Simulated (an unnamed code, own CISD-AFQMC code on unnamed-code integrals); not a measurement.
Constitutional and geometric isomers with formula CH2O. Isolated molecules, 0 K electronic values unless said otherwise. One relaxed conformer stands for each flexible species; it need not be the lowest. Strings in code marks are SMILES.

Quantity: electronic energy of isomers of CH2O relative to `C=O`, in kcal/mol. The restricted reference of `[CH]O` is unstable towards unrestricted orbitals. AFQMC values (own CISD-AFQMC code on the unnamed code integrals) carry a statistical error of up to ±0.35 kcal/mol (one standard error) and the bias of the phaseless constraint.

Case: `[CH]O` (H–C–O–H torsion 0°). Geometry of `[CH]O` (neutral, multiplicity 1, Å):

```xyz
4

C      0.6196     0.5524    -0.0083
O     -0.6723     0.4216     0.0073
H      1.0596    -0.4802    -0.0120
H     -1.0069    -0.4937     0.0131
```

Task: What is the computed electronic energy of isomers of CH2O relative to `C=O` (composite: frozen-core CCSD(T) with HF/cc-pVQZ and the correlation energy extrapolated as X^-3 from cc-pVTZ and cc-pVQZ, plus phaseless AFQMC minus CCSD(T) in cc-pVTZ // PBE0-D3(BJ)/def2-TZVP (unnamed code))?

Result: 56.9 kcal/mol.
